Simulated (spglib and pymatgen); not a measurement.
# Rb$_{2}$CuPdF$_{6}$: one structure

```
CELL_PARAMETERS angstrom
      0.00000     4.24824     4.24824
      4.24824     0.00000     4.24824
      4.24824     4.24824     0.00000
ATOMIC_POSITIONS crystal
  Rb 0.25000 0.25000 0.25000
  Rb 0.75000 0.75000 0.75000
  Cu 0.50000 0.50000 0.50000
  Pd 0.00000 0.00000 0.00000
  F  0.25605 0.25605 0.74395
  F  0.74395 0.74395 0.25605
  F  0.74395 0.25605 0.25605
  F  0.25605 0.74395 0.74395
  F  0.25605 0.74395 0.25605
  F  0.74395 0.25605 0.74395
```

Task: Give it as an XYZ file.

Result: 
```xyz
10
Lattice="0.0000 4.2482 4.2482 4.2482 0.0000 4.2482 4.2482 4.2482 0.0000" Properties=species:S:1:pos:R:3 pbc="T T T"
Rb     2.1241     2.1241     2.1241
Rb     6.3724     6.3724     6.3724
Cu     4.2482     4.2482     4.2482
Pd     0.0000     0.0000     0.0000
F      4.2482     4.2482     2.1755
F      4.2482     4.2482     6.3209
F      2.1755     4.2482     4.2482
F      6.3209     4.2482     4.2482
F      4.2482     2.1755     4.2482
F      4.2482     6.3209     4.2482
```

The structure is the DFT-relaxed one (GGA, GGA+U or r2SCAN) of Materials Project entry mp-1111483. Worked out with spglib and pymatgen to 0.01 Å.
